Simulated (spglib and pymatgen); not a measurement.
Simulated powder pattern, Co Kα, λ = 1.79026 Å (kinematic, ideal powder, no thermal factors, no anomalous dispersion; the 14 strongest lines at most, above 1 %, up to 2θ = 90°):

```json
[
 {"2θ (°)": "26.10", "I/Imax (%)": "55"},
 {"2θ (°)": "29.25", "I/Imax (%)": "14"},
 {"2θ (°)": "29.26", "I/Imax (%)": "14"},
 {"2θ (°)": "36.70", "I/Imax (%)": "41"},
 {"2θ (°)": "37.24", "I/Imax (%)": "100"},
 {"2θ (°)": "37.26", "I/Imax (%)": "100"},
 {"2θ (°)": "37.80", "I/Imax (%)": "49"},
 {"2θ (°)": "39.08", "I/Imax (%)": "18"},
 {"2θ (°)": "45.59", "I/Imax (%)": "17"},
 {"2θ (°)": "53.70", "I/Imax (%)": "30"},
 {"2θ (°)": "53.71", "I/Imax (%)": "44"},
 {"2θ (°)": "66.81", "I/Imax (%)": "18"},
 {"2θ (°)": "67.87", "I/Imax (%)": "21"},
 {"2θ (°)": "67.91", "I/Imax (%)": "21"}
]
```

Task: Which structure gives this pattern?
A) SrPr3(FeO3)4, Pm (No. 6), a = 5.5503 Å, b = 7.8562 Å, c = 5.6114 Å, α = γ = 90.00°, β = 90.18°
B) Pr2VFeO6, P2₁/c (No. 14), a = 5.5272 Å, b = 5.6861 Å, c = 9.6615 Å, α = γ = 90.00°, β = 124.86°
C) Pr2Fe2S2O3, I4/mmm (No. 139), a = b = 4.0754 Å, c = 18.0338 Å, α = β = γ = 90.00°
D) Sr2Pr(FeO3)3, C2/m (No. 12), a = 9.5939 Å, b = 5.5311 Å, c = 13.5700 Å, α = γ = 90.00°, β = 90.63°

Result: B, Pr2VFeO6, P2₁/c (No. 14), a = 5.5272 Å, b = 5.6861 Å, c = 9.6615 Å, α = γ = 90.00°, β = 124.86°

Other candidates: Pr2Fe2S2O3, DFT-relaxed, Materials Project mp-1079573; SrPr3(FeO3)4, DFT-relaxed, Materials Project mp-1218104; Sr2Pr(FeO3)3, DFT-relaxed, Materials Project mp-1218794.

The structure is the DFT-relaxed one (GGA, GGA+U or r2SCAN) of Materials Project entry mp-1219885. By spglib and pymatgen, symprec 0.01 Å.
